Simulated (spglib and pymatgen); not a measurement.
CsLiSO4: one structure

CsLiSO4: monoclinic, a = 5.4987 Å, b = 9.1601 Å, c = 10.9476 Å, α = 90.00°, β = 119.89°, γ = 90.00°.

Q: Compute d for (-1 1 0) and (2 -1 -1) and their interplanar angle.

A: d(-1 1 0) = 4.229 Å, d(2 -1 -1) = 2.540 Å, angle between normals 162.8°; both lie in the zone [-1 -1 -1].

Q: Give the spacings of the planes (2 -1 2) and (031) and the angle between them.

A: d(2 -1 2) = 1.767 Å, d(031) = 2.907 Å, angle between normals 87.5°; both lie in the zone [-7 -2 6].

Q: Compute d for (1 1 -2) and (2 3 -1) and their interplanar angle.

A: d(1 1 -2) = 4.216 Å, d(2 3 -1) = 1.999 Å, angle between normals 40.0°; both lie in the zone [5 -3 1].

The structure is the DFT-relaxed one (GGA, GGA+U or r2SCAN) of Materials Project entry mp-6726. By spglib and pymatgen, symprec 0.01 Å.
